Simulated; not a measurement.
Unnamed-code run on MnSi (P2_13, 8 atoms in the cell): self-consistent single point.

Method: PBE, PAW files (plane waves; the unnamed code).

The change in words: lattice scaled by 0.97. Reference geometry:
```
CELL_PARAMETERS angstrom
      4.48425     0.00000     0.00000
      0.00000     4.48425     0.00000
      0.00000     0.00000     4.48425
ATOMIC_POSITIONS crystal
  Mn 0.36354 0.13646 0.86354
  Mn 0.13646 0.86354 0.36354
  Mn 0.86354 0.36354 0.13646
  Mn 0.63646 0.63646 0.63646
  Si 0.65422 0.84578 0.15422
  Si 0.84578 0.15422 0.65422
  Si 0.15422 0.65422 0.84578
  Si 0.34578 0.34578 0.34578
```
Moments meant for the start (each program seeds them in its own way; μB, in the order of the atoms Mn Mn Mn Mn Si Si Si Si): 4.0 4.0 4.0 4.0 0.0 0.0 0.0 0.0.

Reference input (self-consistent single point, DFT, PBE, plane waves, PAW files): basis.ecutwfc = 420 eV; kpoints.mp_grid.grid = 8 8 8; hamiltonian.xc = pbe; hamiltonian.pseudopotentials = {kind: paw} (the program's default PAW files); magnetization.spin_polarized = true; scf.occupations.method = gaussian; scf.occupations.width = 0.136 eV. This run's input differs from it in these lines:

```diff
@@ -2,5 +2,5 @@
   lattice:
-    - [4.484250, 0.000000, 0.000000]
-    - [0.000000, 4.484250, 0.000000]
-    - [0.000000, 0.000000, 4.484250]
+    - [4.349722, 0.000000, 0.000000]
+    - [0.000000, 4.349722, 0.000000]
+    - [0.000000, 0.000000, 4.349722]
   atoms:
```

Output, abridged:

```
SCF iter   1: F=—  HF=-18146.129186 eV  |F-HF|=—  |Δ(HF+E_count)|=         —  Δρ=2.81e-1 (↑2.81e-1 ↓1.71e-1)  dr2=1.07e1  dr2_m=3.77e1  M=3.809 μB ∫|m|=4.586 μB  β_m=0.30  ethr=3.10e-3  ⟨swp⟩=7.6  Hψ=21660  notcnv=0
Mixer restart at iter 1: flushing history
all-band conjugate gradients solve this SCF's bands
preconditioner: auto → Kerker (q_TF=auto, 2.692 Å⁻¹)
spin=Collinear: Kerker preconditioning applied to the charge; magnetization (m = ρ↑ − ρ↓) channel mixes plain (no charge-response kernel on spin).
   [... lines left out ...]
SCF iter  11: F=—  HF=-18141.441883 eV  |F-HF|=—  |Δ(HF+E_count)|=   1.23e-8  Δρ=1.49e-6 (↑1.49e-6 ↓1.29e-6)  dr2=8.50e-10  dr2_m=1.15e-9  M=3.093 μB ∫|m|=3.459 μB  β_m=1.00  ethr=1.53e-10  ⟨swp⟩=2.1  Hψ=6331  notcnv=0  defer=670
SCF iter  12: F=-18141.441883 eV  HF=-18141.441883 eV  |F-HF|=8.33e-10  |Δ(HF+E_count)|=  1.02e-10  Δρ=6.20e-7 (↑6.20e-7 ↓4.33e-7)  dr2=9.24e-10  dr2_m=8.88e-12  M=3.093 μB ∫|m|=3.459 μB  ethr=1.12e-12  ⟨swp⟩=7.3  Hψ=20617  notcnv=0
SCF 1 converged in 12 iterations: F = -18141.441883 eV  dr2 = 9.24e-10
Magnetization: 3.0929 μB (39.5464 up, 36.4536 down)
Absolute magnetization: 3.4600 μB (∫|ρ↑−ρ↓|, with the PAW one-centre terms)
Spin contamination: 0.0381 ħ² per cell (⟨S²⟩ above its minimum at these occupations)
Per-site moments (μB) at R_I (Å): [(0.7542372220069735, 0.9033607830529988), (0.754237222006973, 0.9033607830529988), (0.7542372220069731, 0.9033607830529988), (0.7542372220069729, 0.9033607830529988), (-0.02101492893431885, 0.9033607830529988), [...]
Free energy (F): -18141.441883 eV
Internal energy: -18141.388254 eV  (E = F + TS)
E sigma→0 (E₀):  -18141.415068 eV
Entropy (-TS):   -0.053628 eV (-6.704 meV/atom)
Fermi energy:    18.160470 eV
--- Forces (eV/Å), atoms counted from 1 ---
  atom   1  Mn    -0.29964774     0.29964774    -0.29964774
   [... lines left out ...]
  atom   8  Si     0.01941185     0.01941185     0.01941185
--- Stress (GPa, compression-positive) ---
       30.584272       0.000000      -0.000000
        0.000000      30.584272      -0.000000
       -0.000000       0.000000      30.584272
  P = ⅓ Tr σ = 30.5843 GPa (305.843 kbar)
  The stress holds the Pulay correction. Without it, at fixed plane waves, as pw.x and ABINIT print it: P = 30.3199 GPa
```

The run converged in 12 iterations. Against the reference run the free energy goes up by 103 meV/atom, the pressure goes from 4.97 to 30.58 GPa, the largest force goes from 0.093 to 0.519 eV/Å and the size of the net moment goes from 0.47 to 0.39 μB/atom.

The starting cell comes from a database of computed structures (which also holds hypothetical and non-ambient phases and stackings), without a prior relaxation at this level. For this run, on top of that: lattice scaled by 0.97. The moments shrank to a small part of their start, a low-spin state that need not be the lowest. The unnamed code's pressure includes its estimate of the finite-basis (Pulay) stress.

Keys are those of the unnamed code.
